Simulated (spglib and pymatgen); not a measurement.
Space group I4₁/a, origin choice 1 (No. 88); a = b = 5.844 Å, c = 8.022 Å, α = β = γ = 90.00°

| atom | site | symmetry | x | y | z |
|---|---|---|---|---|---|
| Zn | 4a | -4.. | 0.0000 | 0.0000 | 0.0000 |
| Ni | 8d | -1 | 0.2500 | 0.0000 | 0.3750 |
| O | 16f | 1 | 0.2735 | 0.0218 | 0.1397 |

Problem. Compute the powder pattern for Cu Kα radiation (λ = 1.54184 Å).

Solution. Simulated powder pattern, Cu Kα, λ = 1.54184 Å (kinematic, ideal powder, no thermal factors, no anomalous dispersion; the 30 strongest lines at most, above 1 %, up to 2θ = 90°):

| 2θ (°) | d (Å) | I/Imax (%) | hkl |
|---|---|---|---|
| 18.79 | 4.723 | 12 | (101) |
| 30.60 | 2.922 | 15 | (200) |
| 31.07 | 2.878 | 31 | (112) |
| 36.15 | 2.485 | 100 | (211)+(121) |
| 36.97 | 2.431 | 45 | (103) |
| 38.11 | 2.362 | 16 | (202) |
| 43.82 | 2.066 | 15 | (220) |
| 45.21 | 2.005 | 6.7 | (004) |
| 54.69 | 1.678 | 11 | (132)+(312) |
| 55.58 | 1.653 | 5.4 | (204) |
| 58.06 | 1.589 | 30 | (321)+(231) |
| 58.64 | 1.574 | 8.3 | (303) |
| 59.77 | 1.547 | 14 | (105) |
| 63.70 | 1.461 | 20 | (400) |
| 64.79 | 1.439 | 39 | (224) |
| 72.31 | 1.307 | 2.3 | (240)+(420) |
| 72.57 | 1.303 | 2.1 | (332) |
| 74.61 | 1.272 | 1.9 | (116) |
| 76.00 | 1.252 | 9.8 | (143)+(413) |
| 76.71 | 1.242 | 5.9 | (242)+(422) |
| 77.00 | 1.238 | 5.0 | (305) |
| 78.71 | 1.216 | 2.7 | (206) |
| 81.52 | 1.181 | 2.8 | (404) |
| 88.79 | 1.102 | 2.9 | (152)+(512) |
| 89.53 | 1.095 | 2.6 | (424)+(244) |

Coordinates from mp-1047462 of the Materials Project (computed, not measured). Worked out with spglib and pymatgen to 0.01 Å.
